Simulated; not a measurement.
A thermal frame of AlN (wurtzite), cell Al64N64, started from the crystal [in the run: it stayed crystalline; mean temperature 1413 K (target 1400 K); density 3.20 g/cm³, volume +2 % from the start crystal's; mean pressure 1.0 GPa against a target of 0], from MD with r2SCAN at 1400 K. Method: r2SCAN (plane waves, PAW).

```
Property                                           Value
-----------------  -------------------------------------
plane-wave cutoff                                 500 eV
k-points                                          Γ only
Fermi-Dirac width                               0.121 eV
spin               not polarised; no spin-orbit coupling
```

A check of the k-sampling: on the last frame of the same run a denser mesh moved the r2SCAN forces by 0.009 eV/Å rms, the static pressure by 0.07 GPa and the free energy by -4 meV/atom.

```yaml
crystal:
  lattice:
    - [12.52579, 0.00000, 0.00000]
    - [0.00000, 10.83833, 0.00000]
    - [0.00000, 0.00000, 10.03042]
  atoms:
    - { symbol: N, position: [0.00860, 0.14699, 0.17236] }
    - { symbol: N, position: [0.13081, 0.05748, 0.42973] }
    - { symbol: N, position: [0.12893, 0.40309, 0.17049] }
    - { symbol: N, position: [0.00876, 0.32215, 0.44097] }
    - { symbol: Al, position: [0.99072, 0.14652, 0.00415] }
    - { symbol: Al, position: [0.13601, 0.05270, 0.23734] }
    - { symbol: Al, position: [0.12650, 0.38925, 0.99481] }
    - { symbol: Al, position: [0.01292, 0.33049, 0.26226] }
    - { symbol: N, position: [0.99693, 0.14906, 0.67373] }
    - { symbol: N, position: [0.12083, 0.06292, 0.91388] }
    - { symbol: N, position: [0.12989, 0.39611, 0.70216] }
    - { symbol: N, position: [0.00358, 0.30802, 0.93030] }
    - { symbol: Al, position: [0.00727, 0.13585, 0.47844] }
    - { symbol: Al, position: [0.12709, 0.06135, 0.72309] }
    - { symbol: Al, position: [0.12385, 0.40883, 0.49757] }
    - { symbol: Al, position: [0.00310, 0.31832, 0.73775] }
    - { symbol: N, position: [0.00497, 0.65420, 0.18111] }
    - { symbol: N, position: [0.12408, 0.57419, 0.41999] }
    - { symbol: N, position: [0.12973, 0.89755, 0.18689] }
    - { symbol: N, position: [0.01817, 0.82923, 0.44267] }
    - { symbol: Al, position: [0.99157, 0.65245, 0.99963] }
    - { symbol: Al, position: [0.11564, 0.55401, 0.23732] }
    - { symbol: Al, position: [0.13784, 0.90211, 0.98998] }
    - { symbol: Al, position: [0.99359, 0.81588, 0.23972] }
    - { symbol: N, position: [0.01026, 0.65548, 0.68391] }
    - { symbol: N, position: [0.12935, 0.57754, 0.95389] }
    - { symbol: N, position: [0.14668, 0.88458, 0.68212] }
    - { symbol: N, position: [0.00392, 0.81033, 0.91904] }
    - { symbol: Al, position: [0.00531, 0.65628, 0.49452] }
    - { symbol: Al, position: [0.12339, 0.55920, 0.76623] }
    - { symbol: Al, position: [0.13682, 0.90137, 0.48653] }
    - { symbol: Al, position: [0.00631, 0.82191, 0.73483] }
    - { symbol: N, position: [0.25601, 0.12630, 0.16524] }
    - { symbol: N, position: [0.38216, 0.06842, 0.42367] }
    - { symbol: N, position: [0.37191, 0.39028, 0.17045] }
    - { symbol: N, position: [0.24291, 0.31728, 0.44185] }
    - { symbol: Al, position: [0.25238, 0.13803, 0.98450] }
    - { symbol: Al, position: [0.38935, 0.05205, 0.23331] }
    - { symbol: Al, position: [0.36691, 0.36412, 0.99160] }
    - { symbol: Al, position: [0.25864, 0.30724, 0.25716] }
    - { symbol: N, position: [0.24490, 0.14185, 0.65364] }
    - { symbol: N, position: [0.37759, 0.06853, 0.93131] }
    - { symbol: N, position: [0.37748, 0.40335, 0.70072] }
    - { symbol: N, position: [0.23529, 0.29529, 0.94316] }
    - { symbol: Al, position: [0.25404, 0.14288, 0.47779] }
    - { symbol: Al, position: [0.37358, 0.05180, 0.74366] }
    - { symbol: Al, position: [0.36929, 0.39293, 0.50461] }
    - { symbol: Al, position: [0.25960, 0.30856, 0.73357] }
    - { symbol: N, position: [0.24869, 0.63287, 0.18719] }
    - { symbol: N, position: [0.38465, 0.55975, 0.42826] }
    - { symbol: N, position: [0.37327, 0.89507, 0.20116] }
    - { symbol: N, position: [0.25388, 0.81685, 0.43071] }
    - { symbol: Al, position: [0.25220, 0.64345, 0.99263] }
    - { symbol: Al, position: [0.37651, 0.55761, 0.22584] }
    - { symbol: Al, position: [0.39338, 0.89303, 0.99062] }
    - { symbol: Al, position: [0.26262, 0.79176, 0.24562] }
    - { symbol: N, position: [0.24738, 0.64184, 0.66363] }
    - { symbol: N, position: [0.37730, 0.57946, 0.93937] }
    - { symbol: N, position: [0.37409, 0.88570, 0.68643] }
    - { symbol: N, position: [0.25992, 0.82345, 0.94423] }
    - { symbol: Al, position: [0.25510, 0.65072, 0.48624] }
    - { symbol: Al, position: [0.38673, 0.56624, 0.74231] }
    - { symbol: Al, position: [0.37181, 0.90826, 0.49583] }
    - { symbol: Al, position: [0.24927, 0.80522, 0.73987] }
    - { symbol: N, position: [0.50961, 0.16120, 0.18352] }
    - { symbol: N, position: [0.64384, 0.06761, 0.42282] }
    - { symbol: N, position: [0.63041, 0.40487, 0.18725] }
    - { symbol: N, position: [0.50130, 0.32564, 0.44513] }
    - { symbol: Al, position: [0.50255, 0.15375, 0.99342] }
    - { symbol: Al, position: [0.63702, 0.08309, 0.22374] }
    - { symbol: Al, position: [0.61295, 0.39328, 0.00390] }
    - { symbol: Al, position: [0.50211, 0.33163, 0.24345] }
    - { symbol: N, position: [0.50085, 0.15340, 0.67738] }
    - { symbol: N, position: [0.62543, 0.08934, 0.93874] }
    - { symbol: N, position: [0.64789, 0.39186, 0.68290] }
    - { symbol: N, position: [0.49417, 0.31941, 0.93618] }
    - { symbol: Al, position: [0.51124, 0.16174, 0.47435] }
    - { symbol: Al, position: [0.62975, 0.08384, 0.74045] }
    - { symbol: Al, position: [0.62972, 0.40355, 0.48860] }
    - { symbol: Al, position: [0.50103, 0.31844, 0.75191] }
    - { symbol: N, position: [0.50740, 0.65319, 0.19484] }
    - { symbol: N, position: [0.61892, 0.56824, 0.44468] }
    - { symbol: N, position: [0.62447, 0.90986, 0.18062] }
    - { symbol: N, position: [0.49690, 0.81688, 0.45622] }
    - { symbol: Al, position: [0.50428, 0.65562, 0.99310] }
    - { symbol: Al, position: [0.62506, 0.57576, 0.25200] }
    - { symbol: Al, position: [0.62404, 0.90157, 0.00808] }
    - { symbol: Al, position: [0.49796, 0.82300, 0.26354] }
    - { symbol: N, position: [0.49958, 0.64751, 0.67242] }
    - { symbol: N, position: [0.63298, 0.56161, 0.93408] }
    - { symbol: N, position: [0.63478, 0.91919, 0.68635] }
    - { symbol: N, position: [0.50791, 0.81285, 0.91882] }
    - { symbol: Al, position: [0.50213, 0.65207, 0.48942] }
    - { symbol: Al, position: [0.63537, 0.55578, 0.74182] }
    - { symbol: Al, position: [0.63558, 0.89160, 0.50916] }
    - { symbol: Al, position: [0.50486, 0.81307, 0.73496] }
    - { symbol: N, position: [0.75730, 0.16178, 0.18479] }
    - { symbol: N, position: [0.88470, 0.06296, 0.42084] }
    - { symbol: N, position: [0.87806, 0.38224, 0.18971] }
    - { symbol: N, position: [0.75815, 0.32423, 0.43512] }
    - { symbol: Al, position: [0.74202, 0.17209, 0.00609] }
    - { symbol: Al, position: [0.87802, 0.07080, 0.24572] }
    - { symbol: Al, position: [0.87924, 0.38989, 0.00809] }
    - { symbol: Al, position: [0.75064, 0.31558, 0.24293] }
    - { symbol: N, position: [0.76629, 0.14743, 0.68759] }
    - { symbol: N, position: [0.85971, 0.05763, 0.93254] }
    - { symbol: N, position: [0.88684, 0.41002, 0.68847] }
    - { symbol: N, position: [0.73932, 0.33200, 0.94290] }
    - { symbol: Al, position: [0.76404, 0.15596, 0.47848] }
    - { symbol: Al, position: [0.88752, 0.06696, 0.74392] }
    - { symbol: Al, position: [0.87848, 0.41301, 0.50606] }
    - { symbol: Al, position: [0.76168, 0.31526, 0.73911] }
    - { symbol: N, position: [0.74516, 0.64319, 0.17005] }
    - { symbol: N, position: [0.87316, 0.55976, 0.42801] }
    - { symbol: N, position: [0.87103, 0.90713, 0.17930] }
    - { symbol: N, position: [0.75617, 0.81270, 0.43571] }
    - { symbol: Al, position: [0.73967, 0.65331, 0.99007] }
    - { symbol: Al, position: [0.87347, 0.56948, 0.23241] }
    - { symbol: Al, position: [0.87289, 0.90420, 0.97813] }
    - { symbol: Al, position: [0.74030, 0.82584, 0.24780] }
    - { symbol: N, position: [0.75673, 0.65686, 0.69428] }
    - { symbol: N, position: [0.87563, 0.56521, 0.95030] }
    - { symbol: N, position: [0.87084, 0.90153, 0.69668] }
    - { symbol: N, position: [0.74619, 0.81195, 0.93968] }
    - { symbol: Al, position: [0.76087, 0.65069, 0.51689] }
    - { symbol: Al, position: [0.88677, 0.57415, 0.76784] }
    - { symbol: Al, position: [0.88451, 0.91102, 0.50093] }
    - { symbol: Al, position: [0.74395, 0.81798, 0.75217] }
```

Question: Give the forces on all atoms (eV/Å), the static pressure (no kinetic part), the Kohn-Sham gap at the supercell's Γ point.

Answer: 
| atom | Fx Fy Fz |
|---|---|
| N1 | 0.030 0.182 5.278 |
| N2 | 0.387 1.729 -1.038 |
| N3 | 0.010 -2.362 3.486 |
| N4 | -1.111 -1.016 0.657 |
| Al5 | 1.112 -0.699 -4.548 |
| Al6 | -1.233 1.358 -0.346 |
| Al7 | -1.412 0.986 -1.215 |
| Al8 | -1.494 -2.294 -3.103 |
| N9 | 2.234 -0.130 -1.135 |
| N10 | 0.546 -0.221 1.044 |
| N11 | 0.562 0.542 -1.819 |
| N12 | -1.736 0.804 0.301 |
| Al13 | 0.224 2.722 1.481 |
| Al14 | -0.306 -0.220 1.613 |
| Al15 | 0.580 0.735 1.173 |
| Al16 | 0.398 -1.605 1.168 |
| N17 | -2.249 -0.669 1.098 |
| N18 | 0.015 -1.460 1.635 |
| N19 | -0.394 -2.729 -1.179 |
| N20 | -4.866 -2.113 -1.011 |
| Al21 | 2.431 1.190 -0.778 |
| Al22 | 2.253 2.909 -0.083 |
| Al23 | -2.254 -0.175 0.373 |
| Al24 | 1.813 1.704 0.332 |
| N25 | -1.325 -1.466 0.548 |
| N26 | -2.475 -2.922 -2.328 |
| N27 | -6.066 4.525 -2.289 |
| N28 | -0.554 1.096 1.996 |
| Al29 | 0.139 -0.147 -0.291 |
| Al30 | 1.284 1.556 -2.175 |
| Al31 | 1.192 -1.234 1.328 |
| Al32 | 0.396 -0.691 0.564 |
| N33 | 1.157 2.031 3.219 |
| N34 | 0.453 0.492 0.002 |
| N35 | 0.866 -0.004 2.176 |
| N36 | 1.563 -0.454 -0.747 |
| Al37 | -2.524 -1.452 0.124 |
| Al38 | -1.546 3.433 0.833 |
| Al39 | -1.692 3.281 0.044 |
| Al40 | -1.329 0.099 -2.878 |
| N41 | 2.159 0.681 4.024 |
| N42 | 1.614 -1.087 -0.079 |
| N43 | 0.380 -1.481 -1.513 |
| N44 | 3.582 1.765 -2.752 |
| Al45 | 0.025 0.429 -0.365 |
| Al46 | 0.495 1.252 -1.333 |
| Al47 | 1.550 2.169 -0.706 |
| Al48 | -2.746 -0.832 1.217 |
| N49 | 0.695 0.698 -0.611 |
| N50 | -1.810 -0.355 -0.267 |
| N51 | 2.485 -1.878 -2.664 |
| N52 | 1.386 -0.498 -0.193 |
| Al53 | 1.019 2.520 1.584 |
| Al54 | 0.141 0.389 1.671 |
| Al55 | -3.176 0.626 0.198 |
| Al56 | -2.870 2.263 -0.370 |
| N57 | 0.856 -0.549 4.106 |
| N58 | 1.003 -1.979 -1.133 |
| N59 | 0.791 1.783 -0.302 |
| N60 | 0.728 -1.879 -1.217 |
| Al61 | -0.005 -0.771 -1.060 |
| Al62 | -2.616 1.442 0.839 |
| Al63 | 0.612 -1.273 0.230 |
| Al64 | 3.736 -2.491 2.031 |
| N65 | -1.040 -0.520 -0.059 |
| N66 | -1.613 0.247 0.054 |
| N67 | -1.590 -0.096 0.937 |
| N68 | -0.400 -0.006 -1.987 |
| Al69 | -1.107 -0.006 -0.020 |
| Al70 | -1.572 -2.110 2.887 |
| Al71 | 1.979 2.894 -0.893 |
| Al72 | -0.082 -1.274 0.770 |
| N73 | -0.324 0.062 0.334 |
| N74 | 0.121 -2.543 -0.230 |
| N75 | -4.291 1.592 -0.717 |
| N76 | 0.923 -1.175 -0.448 |
| Al77 | 0.061 -2.735 1.717 |
| Al78 | 0.723 -0.410 0.383 |
| Al79 | 0.414 -0.209 1.290 |
| Al80 | 1.470 -0.846 -1.860 |
| N81 | -1.919 1.052 -1.532 |
| N82 | 3.251 0.202 -0.981 |
| N83 | -1.311 -0.113 2.619 |
| N84 | 1.676 1.446 -1.874 |
| Al85 | 0.435 -1.587 0.174 |
| Al86 | 1.508 -1.331 0.182 |
| Al87 | 1.036 0.303 -4.457 |
| Al88 | 0.909 -0.901 -0.361 |
| N89 | 2.236 -0.135 2.021 |
| N90 | -3.601 -0.489 -0.928 |
| N91 | -1.404 -2.385 0.923 |
| N92 | 0.772 1.026 2.209 |
| Al93 | -1.515 -1.117 0.425 |
| Al94 | -0.650 0.828 0.368 |
| Al95 | -0.720 2.103 -2.232 |
| Al96 | -0.054 0.448 -0.862 |
| N97 | 0.518 -1.302 0.085 |
| N98 | -0.632 0.948 1.920 |
| N99 | 1.250 2.579 0.399 |
| N100 | -0.358 -0.494 -0.303 |
| Al101 | 1.853 -1.938 -3.070 |
| Al102 | 1.266 -0.510 -3.262 |
| Al103 | -0.478 0.890 -1.856 |
| Al104 | 0.731 2.421 1.512 |
| N105 | -1.476 1.463 -1.521 |
| N106 | 1.490 4.250 0.240 |
| N107 | -1.080 0.185 0.677 |
| N108 | 2.452 -1.555 -0.740 |
| Al109 | -0.803 -0.379 2.141 |
| Al110 | -2.515 -0.364 1.392 |
| Al111 | 0.371 -2.221 -1.397 |
| Al112 | 1.277 -0.798 1.682 |
| N113 | 0.480 1.701 2.970 |
| N114 | 0.769 3.159 0.321 |
| N115 | -0.248 -1.124 0.402 |
| N116 | 0.136 0.247 0.739 |
| Al117 | 2.374 -1.100 0.616 |
| Al118 | -0.455 -0.796 0.643 |
| Al119 | 0.743 -2.649 1.652 |
| Al120 | 2.631 -1.294 -0.714 |
| N121 | -0.083 -1.213 1.120 |
| N122 | -0.415 -0.644 -0.409 |
| N123 | 1.775 -0.322 -1.953 |
| N124 | -0.397 1.766 -0.493 |
| Al125 | -0.800 -0.234 -3.662 |
| Al126 | -0.414 -0.134 -2.080 |
| Al127 | -0.589 -2.255 -0.090 |
| Al128 | 1.191 1.255 0.339 |
* **static pressure (no kinetic part)**: -0.95 GPa
* **Kohn-Sham gap at the supercell's Γ point**: 3.84 eV
